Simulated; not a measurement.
**RbTe3Br (built on the sites of a database entry of RbIO3): following an unstable mode**

Aim: this structure of RbTe3Br (built on the sites of a database entry of RbIO3) is to be tested for unstable modes, and one is followed downhill.

Program: an electronic-structure code. Level of theory: DFT PBEsol, scalar-relativistic, plane waves, PAW. Results are calculated unless marked as measured.

The structure was built from a prototype and need not be the compound's stable phase.

### Step 1. Starting point

It takes space group Pm-3m (No. 221, cubic). The conventional cell has a = 5.661 Å, b = 5.661 Å, c = 5.661 Å, α = 90.00°, β = 90.00°, γ = 90.00°. Rb has 12 Te at 4.00 Å nearest. Nearest to Br lie 6 Te at 2.83 Å. Te has 2 Br at 2.83 Å and 4 Rb at 4.00 Å nearest. Farther neighbours and most contacts between anions are not listed.

### Step 2. Response at finite wavevector

The cell comes from relaxations at this level that are not shown. Stability and thermal properties need the whole zone. Linear response on a 2×2×2 q mesh gives force constants as far as a supercell of that size would.

input.yaml reads:

```yaml
crystal:
  lattice:
    - [5.6606318166, 0.0, 0.0]
    - [0.0, 5.6606318166, 0.0]
    - [0.0, 0.0, 5.6606318166]
  atoms:
    - { symbol: Rb, position: [0.0, 0.0, 0.0] }
    - { symbol: Br, position: [0.5, 0.5, 0.5] }
    - { symbol: Te, position: [0.5, 0.5, 0.0] }
    - { symbol: Te, position: [0.0, 0.5, 0.5] }
    - { symbol: Te, position: [0.5, 0.0, 0.5] }
kpoints:
  mp_grid: { grid: [6, 6, 6] }
hamiltonian:
  xc: pbesol
scf:
  occupations: { method: methfessel_paxton, width: 0.2 }
output:
  eigenvalues: true
phonons:
  method: dfpt
  qmesh: [2, 2, 2]
  temperatures: { t_max: 1000, t_step: 50 }
  qpath:
    path:
      - [[0.0, 0.0, 0.0], [0.0, 0.5, 0.0], [0.5, 0.5, 0.0], [0.0, 0.0, 0.0], [0.5, 0.5, 0.5], [0.0, 0.5, 0.0]]
      - [[0.5, 0.5, 0.5], [0.5, 0.5, 0.0]]
    npoints: 10
```

The run is started by

```bash
$ dft run input.yaml --threads 8 --pin off --max-ram 14336MiB --backend cpu --events-out ev --progress --plain --runs-dir out
```

Numbers of over 12 decimals in the logs are rounded to 6 here.

Log:

```text
Engine: dft, aarch64-unknown-linux-gnu
Pseudopotentials: kind: paw
Pseudopotential: Rb, paw, valence charge 9, recommended cutoff 420 eV (normal), Rb.paw
Pseudopotential: Br, paw, valence charge 7, recommended cutoff 420 eV (normal), Br.paw
Pseudopotential: Te, paw, valence charge 16, recommended cutoff 420 eV (normal), Te.paw
Functional definition: PBEsol
  exchange = pbesol_x
  correlation = pbesol_c
Crystal: 5 atoms, lattice volume = 181.382 Å³
Basis set: ecut = 420 eV, 3575 PW (Γ), exchange–correlation on 80×80×80 points (8 copies of the dense FFT grid, shifted against one another)
Bands: 39, of which v1, the nominal top of the filled ones, is band 32 counted from 1 (31 counted from 0)
Symmetry: 48 space group operations
k-points: 20 of 216
Non-local potential: Rb, projectors of the file, l = 0: 3, l = 1: 2, l = 2: 2
Non-local potential: Br, projectors of the file, l = 0: 2, l = 1: 2, l = 2: 2
Non-local potential: Te, projectors of the file, l = 0: 2, l = 1: 2, l = 2: 2, l = 3: 2
PAW form: soft (Blöchl's): semilocal exchange-correlation on the pseudo side does not see the compensation charge
PAW frozen core: Rb, regenerated for the run's functional, and the local potential with it (the file was generated under x = pbe(κ = 0.804, μ = 0.219515), c = pbe(β = 0.066725))
PAW frozen core: Br, regenerated for the run's functional, and the local potential with it (the file was generated under x = pbe(κ = 0.804, μ = 0.219515), c = pbe(β = 0.066725))
PAW frozen core: Te, regenerated for the run's functional, and the local potential with it (the file was generated under x = pbe(κ = 0.804, μ = 0.219515), c = pbe(β = 0.066725))
PAW one-centre angular grid: Rb, 110 points (default); XC on 64 Gauss nodes
PAW one-centre angular grid: Br, 110 points (default); XC on 64 Gauss nodes
PAW one-centre angular grid: Te, 590 points (default); XC on 64 Gauss nodes
Initial density: superposition of atomic densities (neutral atoms: chi_scale 0, normalization atom), corrected by the library's trained network
Initial wavefunctions: pseudopotential atomic-orbital guess
Functional: x = pbesol(κ = 0.804, μ = 0.123457), c = pbesol(β = 0.046)
SCF iter   1: F=—  HF=-26657.359437 eV  |F-HF|=—  |Δ(HF+E_count)|=         —  Δρ=4.15e-3  dr2=6.80e-2  ethr=1.77e-3  ⟨swp⟩=8.9  Hψ=3628  notcnv=0
preconditioner: auto → LDOS  [metal: Δε(μ)=0.054 eV  Ē_g=9.168 eV  σ=0.200 eV  W_gap=0.22  n_scr=32 (ndim 8)  ℏωp=15.1 eV  f_vac=0.030  D(μ)=6.57/eV (n_scr^D=56)  β→1.0]
SCF iter   2: F=—  HF=-26657.345357 eV  |F-HF|=—  |Δ(HF+E_count)|=   1.41e-2  S|Δr|=    0.00e0  Δρ=2.09e-3  dr2=1.30e-2  ethr=1.06e-4  ⟨swp⟩=2.0  Hψ=1151  notcnv=0
SCF iter   3: F=—  HF=-26657.344082 eV  |F-HF|=—  |Δ(HF+E_count)|=   1.27e-3  S|Δr|=    0.00e0  Δρ=1.20e-3  dr2=6.11e-3  ethr=2.03e-5  ⟨swp⟩=2.0  Hψ=915  notcnv=0
SCF iter   4: F=—  HF=-26657.342568 eV  |F-HF|=—  |Δ(HF+E_count)|=   1.51e-3  S|Δr|=    0.00e0  Δρ=4.91e-4  dr2=8.38e-4  ethr=9.55e-6  ⟨swp⟩=2.0  Hψ=1094  notcnv=0
SCF iter   5: F=—  HF=-26657.342354 eV  |F-HF|=—  |Δ(HF+E_count)|=   2.14e-4  S|Δr|=    0.00e0  Δρ=1.14e-4  dr2=3.29e-5  ethr=1.31e-6  ⟨swp⟩=2.4  Hψ=1236  notcnv=0
SCF iter   6: F=—  HF=-26657.342357 eV  |F-HF|=—  |Δ(HF+E_count)|=   3.57e-6  S|Δr|=    0.00e0  Δρ=2.92e-5  dr2=2.40e-6  ethr=5.14e-8  ⟨swp⟩=2.3  Hψ=1416  notcnv=0
SCF iter   7: F=—  HF=-26657.342356 eV  |F-HF|=—  |Δ(HF+E_count)|=   1.49e-6  S|Δr|=    0.00e0  Δρ=8.89e-6  dr2=1.32e-7  ethr=3.75e-9  ⟨swp⟩=3.0  Hψ=1552  notcnv=0
SCF iter   8: F=—  HF=-26657.342356 eV  |F-HF|=—  |Δ(HF+E_count)|=   2.19e-8  S|Δr|=    0.00e0  Δρ=2.62e-6  dr2=1.13e-8  ethr=2.07e-10  ⟨swp⟩=2.0  Hψ=1397  notcnv=0
SCF iter   9: F=—  HF=-26657.342356 eV  |F-HF|=—  |Δ(HF+E_count)|=   2.85e-9  S|Δr|=    0.00e0  Δρ=4.87e-7  dr2=2.21e-10  ethr=1.76e-11  ⟨swp⟩=2.0  Hψ=1400  notcnv=0
SCF iter  10: F=-26657.342356 eV  HF=-26657.342356 eV  |F-HF|=1.82e-11  |Δ(HF+E_count)|=  3.20e-10  S|Δr|=    0.00e0  Δρ=8.09e-8  dr2=6.30e-12  ethr=1.00e-12  ⟨swp⟩=11.6  Hψ=4935  notcnv=0
SCF 1 converged in 10 iterations: F = -26657.342356 eV  dr2 = 6.30e-12
  greatest PAW one-centre occupation: 0.999 electrons in one spin orbital (limit 2), on the Te atom at site 2 (counted from 0), in its partial waves of l = 2
Initial density: read from a saved state, or passed on in memory by an earlier SCF of this step, an earlier step, the calling program or the single point that the run made first
iter 1 solved again at ethr=5.65e-7 eV; its pass at ethr=3.10e-3 eV (dr2=3.61e-4 eV) is discarded
SCF iter   1: F=—  HF=-26657.342352 eV  |F-HF|=—  |Δ(HF+E_count)|=         —  Δρ=1.96e-6  dr2=3.02e-9  ethr=5.65e-7  ⟨swp⟩=3.5  Hψ=5630  notcnv=0
eigensolver tolerance schedule: the retry pair's looser diagonalisation over-reported the residual by 119763.79 of it (diagonalisation noise at an unbounded share of the residual, at the tolerance the schedule requests for it); recorded, not acted on — ethr = c·dr2/N_el stays at c = 1.0e-1
preconditioner: auto → LDOS  [metal: Δε(μ)=0.056 eV  Ē_g=9.144 eV  σ=0.200 eV  W_gap=0.24  n_scr=32 (ndim 8)  ℏωp=15.1 eV  f_vac=0.018  D(μ)=5.79/eV (n_scr^D=32)  β→1.0]
SCF iter   2: F=—  HF=-26657.342356 eV  |F-HF|=—  |Δ(HF+E_count)|=   4.14e-6  S|Δr|=    0.00e0  Δρ=2.62e-6  dr2=6.13e-9  ethr=4.71e-12  ⟨swp⟩=5.0  Hψ=2836  notcnv=0
SCF iter   3: F=—  HF=-26657.342356 eV  |F-HF|=—  |Δ(HF+E_count)|=   5.58e-9  S|Δr|=    0.00e0  Δρ=1.12e-6  dr2=9.12e-10  ethr=4.71e-12  ⟨swp⟩=2.0  Hψ=1424  notcnv=0
SCF iter   4: F=—  HF=-26657.342356 eV  |F-HF|=—  |Δ(HF+E_count)|=  4.95e-10  S|Δr|=    0.00e0  Δρ=6.77e-7  dr2=3.45e-10  ethr=1.43e-12  ⟨swp⟩=2.0  Hψ=1226  notcnv=0
SCF iter   5: F=—  HF=-26657.342356 eV  |F-HF|=—  |Δ(HF+E_count)|=  1.96e-10  S|Δr|=    0.00e0  Δρ=3.88e-7  dr2=1.20e-10  ethr=1.00e-12  ⟨swp⟩=2.0  Hψ=1114  notcnv=0
SCF iter   6: F=—  HF=-26657.342356 eV  |F-HF|=—  |Δ(HF+E_count)|=  4.37e-11  S|Δr|=    0.00e0  Δρ=3.03e-7  dr2=7.33e-11  ethr=1.00e-12  ⟨swp⟩=1.0  Hψ=780  notcnv=0
SCF iter   7: F=—  HF=-26657.342356 eV  |F-HF|=—  |Δ(HF+E_count)|=  1.82e-11  S|Δr|=    0.00e0  Δρ=2.09e-7  dr2=3.55e-11  ethr=1.00e-12  ⟨swp⟩=1.0  Hψ=780  notcnv=0
SCF iter   8: F=—  HF=-26657.342356 eV  |F-HF|=—  |Δ(HF+E_count)|=  1.82e-11  S|Δr|=    0.00e0  Δρ=1.68e-7  dr2=2.29e-11  ethr=1.00e-12  ⟨swp⟩=1.0  Hψ=780  notcnv=0
SCF iter   9: F=-26657.342356 eV  HF=-26657.342356 eV  |F-HF|=1.46e-11  |Δ(HF+E_count)|=  7.28e-12  S|Δr|=    0.00e0  Δρ=3.42e-8  dr2=1.05e-12  ethr=1.00e-12  ⟨swp⟩=2.3  Hψ=1931  notcnv=0
SCF 2 converged in 9 iterations: F = -26657.342356 eV  dr2 = 1.05e-12
  greatest PAW one-centre occupation: 0.999 electrons in one spin orbital (limit 2), on the Te atom at site 3 (counted from 0), in its partial waves of l = 2
phonons: the bands overlap, so this run is a metal and interpolates without the dipole-dipole term. If the crystal is really an insulator or semiconductor, its LO-TO splitting is missing
NSCF: frozen V_eff on 20 k-points
NSCF: frozen V_eff on 64 k-points
DFPT response loops at q = (0, 0, 0) (fractional): preconditioner auto → Kerker (q_TF=auto, 2.293 Å⁻¹) (partly filled bands, converged f_vac=0.018); β = 1.00, the filter's whole step (`scf.mixing.beta` (0.50) is not read by the response loops under this deck's `scf.mixing.preconditioner`; to damp them name `kerker` or `kerker_dos`, under which they read `scf.mixing.beta`, and type it under 1.00, their step now; both keys bind the ground state too); Broyden in place of MSR1
NSCF: frozen V_eff on 128 k-points
DFPT response loops at q = (0, 0, -0.5) (fractional): mixed as the last ones told, above
NSCF: frozen V_eff on 128 k-points
DFPT response loops at q = (0, -0.5, -0.5) (fractional): mixed as the last ones told, above
NSCF: frozen V_eff on 128 k-points
DFPT response loops at q = (-0.5, -0.5, -0.5) (fractional): mixed as the last ones told, above
SCF converged after 10 iterations
Stability not checked: this state was not tested for a lower state beside it, because cold or Methfessel-Paxton smearing, or corrected tetrahedra, fill the levels in a way that the test cannot read (fill_not_monotonic; see scf.lower_state_search)
Free energy (F): -26657.342356 eV
Harris-Foulkes:  -26657.342356 eV  (|F-HF|=1.82e-11)
Internal energy: -26657.350432 eV  (E = F + TS)
E sigma→0 (E₀):  -26657.344375 eV
Entropy (-TS):   0.008077 eV (1.615 meV/atom)
Fermi energy:    5.836789 eV
--- Per-component energies (eV) ---
  E_band       = -969.832308
  E_kinetic    = 866.105918
  E_local      = -5247.159857  (includes V_loc(G=0)·N_el)
  E_nonlocal   = -678.289335
  E_hartree    = 2914.553382
  E_xc         = -758.211906
  E_vxc        = -549.255826  (∫ρ·V_xc dr)
  E_paw        = -18526.281216  (= ΣΔE_a)
  E_vpaw       = -1190.339371  (= ΣTr[D̂ρ^β])
  E_aug_tail   = -0.000562  (compensation charges beyond the density's cutoff)
  E_ewald      = -5229.407244
  E_core_change = 1.340387  (= ΣΔE_core)
  E_smearing   = 0.008077  (= −TS)
  E_closure    = -0.000000  (closes the sum)
  Σ components = -26657.342356   (vs F -26657.342356, Δ=0.00e0)
--- Band table (eV; the first three rows and the last of 20) ---
  k-point 0: bands = [... 28 lower, 5.1672, 5.3765, 5.3765, 5.3765, 8.7941, 8.7941, 8.7941, 9.2343, ... 3 higher]
  k-point 1: bands = [... 28 lower, 5.0642, 5.2410, 5.2756, 5.2756, 7.7805, 8.7746, 8.7746, 9.6534, ... 3 higher]
  k-point 2: bands = [... 28 lower, 4.7918, 5.0044, 5.1909, 5.1909, 5.9004, 8.7642, 8.7642, 10.1429, ... 3 higher]
  k-point 19: bands = [... 28 lower, 3.3417, 4.3939, 4.9115, 4.9115, 6.6251, 6.6251, 6.6251, 9.2577, ... 3 higher]
--- Phonons (Γ-DFPT): 4 representative perturbations + reference (Σ response iterations 12) ---
  ASR residual: 8.562e-5 → 0.000e0 eV/Å²; symmetrization residual: 2.164e-5 eV/Å²
  ASR residual per site (eV/Å²): 5.70e-5 4.67e-5 8.56e-5 8.56e-5 8.56e-5
  Γ frequencies (cm⁻¹): -81.50 -81.50 -81.50 -28.06 -28.06 -28.06 0.00 0.00 0.00 55.03 55.03 55.03 140.97 140.97 140.97
--- Phonons (arbitrary-q DFPT): 4 irreducible q on the 2×2×2 mesh ---
  q = [0.0000, 0.0000, 0.0000] (star 1, of the zone-centre solve; hermiticity 8.23e-6, symmetrization 5.02e-11): -81.50 -81.50 -81.50 -28.06 -28.06 -28.06 -0.00 -0.00 -0.00 55.03 55.03 55.03 140.97 140.97 140.97
  q = [0.0000, 0.0000, -0.5000] (star 3, 9 solved perturbations in 504 linear systems a pass and spin channel, the states on 64 of 216 k-point pairs; hermiticity 1.18e-5, symmetrization 1.20e-11): -88.40 -77.53 -77.53 -74.28 -74.28 -64.15 -8.53 -8.53 50.72 50.72 53.19 90.33 97.23 133.51 133.51
  q = [0.0000, -0.5000, -0.5000] (star 3, 9 solved perturbations in 504 linear systems a pass and spin channel, the states on 64 of 216 k-point pairs; hermiticity 1.36e-5, symmetrization 2.54e-11): -105.79 -81.67 -81.67 -73.45 -73.45 -72.23 -32.04 48.02 48.03 48.03 72.96 72.96 104.94 105.15 126.76
  q = [-0.5000, -0.5000, -0.5000] (star 1, 4 solved perturbations in 184 linear systems a pass and spin channel, the states on 64 of 216 k-point pairs; hermiticity 2.14e-6, symmetrization 2.58e-11): -106.45 -106.45 -106.45 -31.06 -31.06 -31.06 28.98 28.98 28.98 51.20 51.20 51.20 111.77 111.77 116.94
  sum rule: each row above includes the acoustic sum rule's correction from the zone centre's row sums; it moved no ω² by more than (0.43 cm⁻¹)²
  mesh force constants: q→R imaginary residual 2.54e-18; ASR residual 8.562e-5 → 0.000e0 eV/Å²; symmetrization residual 2.665e-15 eV/Å²
  interpolated dispersion: 62 rows × 15 modes
  density of states and harmonic sums: on the 12×12×12 q-mesh, interpolated from the force constants of a 2×2×2 supercell (no non-analytic term)
  largest difference from the sums on the solved wave vectors: F 1.44e-1 eV, S 1.80e-4 and C_V 3.89e-5 eV/K
  zero-point energy: 0.037841 eV/cell   skipped modes (ω ≤ 0): 598, of them read as no rigid motion or as one in doubt: 595 (7.082e0 modes/cell left out, lowest -106.45 cm⁻¹)   left out of the sums: 4.72e-1 of the cell's modes: C_V's classical limit lies that fraction below 3 k_B per atom; for a crystal, a wire or a layer, F and S can be off by more, and a phonons.interpolated_qmesh denser along its periods is the remedy for the sampling
```

The job ended after 2.4 min (8 threads of Arm Neoverse V2, shared host; peak memory 1.7 GiB).

In the SCF lines HF is the Harris–Foulkes energy and dr2 the Hartree energy of the density residual, in eV; the loop may stop once dr2 is under the threshold and the program's other checks hold. Hψ counts applications of the Hamiltonian.

Numbers from this step:

```
volume per atom                                         : 36.28 Å³
gap on the k-mesh                                       : 0 eV
sum-rule residual before enforcement                    : 8.56e-5 eV/Å²
lowest frequency on the path                            : -106.5 cm⁻¹
point group                                             : m-3m
highest frequency on the path or at a solved wavevector : 141 cm⁻¹
highest optical mode at the zone centre (no LO-TO term) : 141.0 cm⁻¹
lowest optical zone-centre mode                         : -81.5 cm⁻¹
lowest mode on the q mesh (acoustic modes at Γ apart)   : -106.5 cm⁻¹
```

Frequencies (cm⁻¹) solved at each irreducible wavevector; negative means imaginary. Frequencies by wavevector, by row:

| q in reciprocal lattice units | star | mode 1 | mode 2 | mode 3 | mode 4 | mode 13 | mode 14 | mode 15 |
| --- | --- | --- | --- | --- | --- | --- | --- | --- |
| 0 0 0 | 1 | -81.5 | -81.5 | -81.5 | -28.1 | 141 | 141 | 141 |
| 0 0 -0.5 | 3 | -88.4 | -77.5 | -77.5 | -74.3 | 97.2 | 133.5 | 133.5 |
| 0 -0.5 -0.5 | 3 | -105.8 | -81.7 | -81.7 | -73.5 | 104.9 | 105.2 | 126.8 |
| -0.5 -0.5 -0.5 | 1 | -106.5 | -106.5 | -106.5 | -31.1 | 111.8 | 111.8 | 116.9 |

Interpolated from a 2×2×2 q mesh. Phonon branches along the path, in cm⁻¹:

| point | branch 1 | branch 2 | branch 3 | branch 4 | branch 12 | branch 13 | branch 14 | branch 15 |
| --- | --- | --- | --- | --- | --- | --- | --- | --- |
| Γ | -82 | -82 | -82 | -28 | 55 | 141 | 141 | 141 |
| halfway | -84 | -82 | -82 | -51 | 56 | 128 | 137 | 137 |
| X | -88 | -78 | -78 | -74 | 90 | 97 | 134 | 134 |
| halfway | -98 | -80 | -79 | -77 | 82 | 101 | 124 | 130 |
| M | -106 | -82 | -82 | -73 | 73 | 105 | 105 | 127 |
| halfway | -91 | -82 | -80 | -68 | 58 | 125 | 126 | 134 |
| Γ | -82 | -82 | -82 | -28 | 55 | 141 | 141 | 141 |
| halfway | -94 | -87 | -87 | -65 | 53 | 124 | 124 | 124 |
| R | -106 | -106 | -106 | -31 | 51 | 112 | 112 | 117 |
| halfway | -100 | -96 | -89 | -67 | 72 | 105 | 122 | 123 |
| X | -88 | -78 | -78 | -74 | 90 | 97 | 134 | 134 |
| jump to R | -106 | -106 | -106 | -31 | 51 | 112 | 112 | 117 |
| halfway | -106 | -98 | -98 | -55 | 60 | 108 | 110 | 122 |
| M | -106 | -82 | -82 | -73 | 73 | 105 | 105 | 127 |

Symmetry leaves 4 wavevectors to solve. The lowest mode among them, the acoustic zeros apart, lies at q = (-0.5, -0.5, -0.5) and is imaginary, 106.5i cm⁻¹, so the energy falls along it.

### Step 3. The mode frozen in, largest atomic shift 0 Å

The mode followed lies at q = (-0.5, -0.5, -0.5) with frequency 106.5i cm⁻¹ and is 3-fold degenerate, the softest among the wavevectors solved. At small amplitude the distorted cell has space group no. 166 by a symmetry search on the positions. The undistorted cell that holds it gives the zero of energy on the same k mesh.

System of this step: RbTe3Br (built on the sites of a database entry of RbIO3). Symmetry: Pm-3m, No. 221, cubic system. The conventional cell has a = 5.661 Å, b = 5.661 Å, c = 5.661 Å, α = 90.00°, β = 90.00°, γ = 90.00°. Rb has 12 Te at 4.00 Å nearest. Br has 6 Te at 2.83 Å nearest. Nearest to Te lie 2 Br at 2.83 Å and 4 Rb at 4.00 Å. Farther neighbours and most contacts between anions are not listed.

input.yaml reads:

```yaml
crystal:
  lattice:
    - [5.6606318166, 5.6606318166, 0.0]
    - [5.6606318166, 0.0, 5.6606318166]
    - [5.6606318166, 0.0, -5.6606318166]
  atoms:
    - { symbol: Rb, position: [0.0, 0.5, 0.5] }
    - { symbol: Rb, position: [0.0, 0.0, 0.0] }
    - { symbol: Br, position: [0.5, 0.25, 0.75] }
    - { symbol: Br, position: [0.5, 0.75, 0.25] }
    - { symbol: Te, position: [0.5, 0.0, 1.0] }
    - { symbol: Te, position: [0.5, 0.5, 0.5] }
    - { symbol: Te, position: [0.5, 0.0, 0.5] }
    - { symbol: Te, position: [0.5, 0.5, 0.0] }
    - { symbol: Te, position: [0.0, 0.0, 0.5] }
    - { symbol: Te, position: [0.0, 0.5, 0.0] }
kpoints:
  mp_grid: { grid: [6, 6, 6] }
hamiltonian:
  xc: pbesol
scf:
  occupations: { method: methfessel_paxton, width: 0.2 }
output:
  forces: true
  stress: true
  eigenvalues: true
```

Log:

```text
[...]
Crystal: 10 atoms, lattice volume = 362.764 Å³
Basis set: ecut = 420 eV, 7119 PW (Γ), exchange–correlation on 108×108×108 points (8 copies of the dense FFT grid, shifted against one another)
Bands: 77, of which v1, the nominal top of the filled ones, is band 64 counted from 1 (63 counted from 0)
Symmetry: 96 space group operations
[...]
k-points: 16 of 216
[...]
k-point 0: bands = [... 60 lower, 5.1712, 5.3712, 5.3712, 5.3712, 6.6180, 6.6180, 6.6181, 8.8753, ... 9 higher]
  k-point 1: bands = [... 60 lower, 5.2916, 5.3467, 5.3467, 5.4371, 6.4547, 6.4547, 6.5084, 8.5398, ... 9 higher]
  k-point 2: bands = [... 60 lower, 5.6263, 5.7957, 6.0590, 6.0590, 6.1575, 6.1575, 6.2357, 7.7706, ... 9 higher]
  k-point 15: bands = [... 60 lower, 4.8952, 4.9964, 5.0012, 5.1063, 5.6110, 6.0144, 6.3106, 7.8641, ... 9 higher]
[key lines of the parts left out:]
SCF converged after 7 iterations
Free energy (F): -53314.990852 eV
Fermi energy:    5.889168 eV
P = ⅓ Tr σ = -0.0494 GPa (-0.494 kbar)
```

Run time: 3.8 s. Hardware: 8 threads; peak memory 1.6 GiB.

This step gave:

| Quantity | Value |
| --- | --- |
| pressure | -0.04935 GPa |
| energy from the undistorted cell | 0 meV/atom |

The run ends at a pressure of -0.05 GPa.

[end of part 1 of 2]

[Logs are printed without paths, hosts, clocks, repeated set-up lines and the standing remarks that a program may print on its own settings, such as how far it seeks lower states.]

[Hosts, paths, dates, database ids (printed as entryN), source tags and the programs' standing remarks are cut or masked in the printed files.]
